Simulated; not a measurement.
Worked example: self-consistent single point of a (001) slab of Zn (cut from a parent of space group no. 194; 4 atoms in the cell) in the unnamed code.

Computed with PBE (plane waves, PAW; the unnamed code).

```
CELL_PARAMETERS angstrom
      2.67330     0.00000     0.00000
     -1.33665     2.31515     0.00000
      0.00000     0.00000    21.46212
ATOMIC_POSITIONS crystal
  Zn 0.66667 0.33333 0.44205
  Zn 0.33333 0.66667 0.32616
  Zn 0.66667 0.33333 0.67384
  Zn 0.33333 0.66667 0.55795
```

Reference input (self-consistent single point, DFT, PBE, plane waves, default PAW files): basis.ecutwfc = 30.9 Ry; kpoints.mp_grid.grid = 13 13 1; hamiltonian.xc = pbe; hamiltonian.pseudopotentials = {kind: paw} (the program's default PAW files); scf.occupations.method = gaussian; scf.occupations.width = 0.0073 Ry. This run's input differs from it in these lines:

Input for the unnamed code:
```diff
@@ -11,3 +11,3 @@
 basis:
-  ecutwfc: 30.9 Ry
+  ecutwfc: 37.1 Ry
 kpoints:
```

Output (repeated stretches shortened):

```
SCF iter   1: F=—  HF=-13275.892110 eV  |F-HF|=—  |Δ(HF+E_count)|=         —  Δρ=2.24e-3  dr2=8.63e-2  ethr=1.77e-3  ⟨swp⟩=10.2  Hψ=3626  notcnv=0
all-band conjugate gradients solve this SCF's bands
preconditioner: auto → LDOS
SCF iter   2: F=—  HF=-13275.912157 eV  |F-HF|=—  |Δ(HF+E_count)|=   2.00e-2  Δρ=4.01e-3  dr2=2.04e-1  ethr=1.80e-4  ⟨swp⟩=2.4  Hψ=1330  notcnv=0  defer=14  recentre
   [... lines left out ...]
iter 7 met the thresholds in force, and the SCF goes on: an eigenvalue changes by 13.02 meV, over its tolerance of 10.00 meV (output.eigenvalues, Limitations)
SCF iter   7: F=-13275.883059 eV  HF=-13275.883059 eV  |F-HF|=1.66e-7  |Δ(HF+E_count)|=   6.45e-7  Δρ=9.64e-6  dr2=7.83e-8  ethr=2.08e-10  ⟨swp⟩=9.9  Hψ=4062  notcnv=0
SCF iter   8: F=-13275.883059 eV  HF=-13275.883059 eV  |F-HF|=4.65e-8  |Δ(HF+E_count)|=   1.69e-7  Δρ=3.79e-6  dr2=1.08e-8  ethr=1.63e-10  ⟨swp⟩=4.9  Hψ=3114  notcnv=0
SCF 1 converged in 8 iterations: F = -13275.883059 eV  dr2 = 1.08e-8
an eigenvalue changed by more than its tolerance at an iteration that met the thresholds in force, so the SCF went on 1 time …
Free energy (F): -13275.883059 eV
Internal energy: -13275.878857 eV  (E = F + TS)
E sigma→0 (E₀):  -13275.880958 eV
Entropy (-TS):   -0.004202 eV (-1.050 meV/atom)
Fermi energy:    2.763630 eV
--- Forces (eV/Å), atoms counted from 1 ---
  atom   1  Zn     0.00000000    -0.00000000     0.16921180
  atom   2  Zn     0.00000000     0.00000000    -0.00443476
  atom   3  Zn     0.00000000    -0.00000000     0.00443476
  atom   4  Zn    -0.00000000     0.00000000    -0.16921180
--- Stress (GPa, compression-positive) ---
       -1.809488       0.000000      -0.000000
        0.000000      -1.809488       0.000000
       -0.000000       0.000000      -0.467755
  P = ⅓ Tr σ = -1.3622 GPa (-13.622 kbar)
  The stress holds the Pulay correction. Without it, at fixed plane waves, as pw.x and ABINIT print it: P = -1.3712 GPa
```

The run converged in 8 iterations. Against the reference run the free energy goes down by 1.6 meV/atom and the largest force stays at 0.169 eV/Å.

The starting cell has typed, rounded lattice constants, without a prior relaxation at this level. The slab is cut from that crystal, and its faces are unrelaxed. Its lattice was rescaled by up to half a per cent.
